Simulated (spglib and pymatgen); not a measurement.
Space group R3m, hexagonal axes (No. 160); a = 3.600 Å, b = 3.600 Å, c = 22.166 Å, α = 90.00°, β = 90.00°, γ = 120.00°

```csv
atom,site,symmetry,x,y,z
Cr,3a,3m,0.0000,0.0000,0.9998
Tl,3a,3m,0.0000,0.0000,0.1663
S,3a,3m,0.0000,0.0000,0.6093
S,3a,3m,0.0000,0.0000,0.3912
```

Task: List all atoms of the conventional cell.

Result: 12 atoms, in fractional coordinates:

| atom | x | y | z |
|---|---|---|---|
| Cr | 0.0000 | 0.0000 | 0.9998 |
| Cr | 0.3333 | 0.6667 | 0.6665 |
| Cr | 0.6667 | 0.3333 | 0.3331 |
| Tl | 0.0000 | 0.0000 | 0.1663 |
| Tl | 0.3333 | 0.6667 | 0.8330 |
| Tl | 0.6667 | 0.3333 | 0.4996 |
| S | 0.0000 | 0.0000 | 0.6093 |
| S | 0.3333 | 0.6667 | 0.2760 |
| S | 0.6667 | 0.3333 | 0.9426 |
| S | 0.0000 | 0.0000 | 0.3912 |
| S | 0.3333 | 0.6667 | 0.0579 |
| S | 0.6667 | 0.3333 | 0.7245 |

Structure: Materials Project mp-9630, relaxed with DFT. Analysis: spglib and pymatgen, 0.01 Å.
